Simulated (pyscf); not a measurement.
Structures and frequencies: ωB97X-D3(BJ)/def2-SVP in PySCF.

Estimate by transition-state theory the rate constant of digermane (H₃Ge–GeH₃) + methyl (CH₃•) -> •H₂Ge–GeH₃ + methane (CH₄) (doublet surface; Ge–H broken, C–H formed) at 600 K, with ωB97M-D3(BJ)/def2-TZVP energies (ideal gas, 1 atm, RRHO with modes under 100 cm⁻¹ raised to 100, one conformer, R ln 2 for rigid chiral ones; no tunnelling).

The electronic barrier is 4.2 kcal/mol and the thermal terms add +16.0, so ΔG‡ = 20.2 kcal/mol. With k_BT/h = 1.25e+13 s⁻¹ and RT = 1.192 kcal/mol, and a volume of 8.18e-20 cm³ per molecule at 1 atm, k = 4.3e-14 cm³ molecule⁻¹ s⁻¹. Wigner's tunnelling factor for 537i cm⁻¹ would be 1.07. A shift of 1 kcal/mol in the barrier changes k by a factor 2.3. This is the saddle that the search found; another between the same sides may lie lower. The angle at the transferred H is 179°. Elements up to Kr have no core potential and no relativistic terms here.
